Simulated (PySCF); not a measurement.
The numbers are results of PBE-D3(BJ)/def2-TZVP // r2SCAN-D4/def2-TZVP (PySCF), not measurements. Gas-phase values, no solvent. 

Reference species (SMILES): `[SiH3][Ga][SiH3]` (neutral, multiplicity 2).

- dipole moment: 0.19 D

Changed species: `[GaH2]` (radical fragment; the reference has radical fragment).

Question: Give the shifts of the dipole moment.

Answer: the dipole moment is nearly the same.
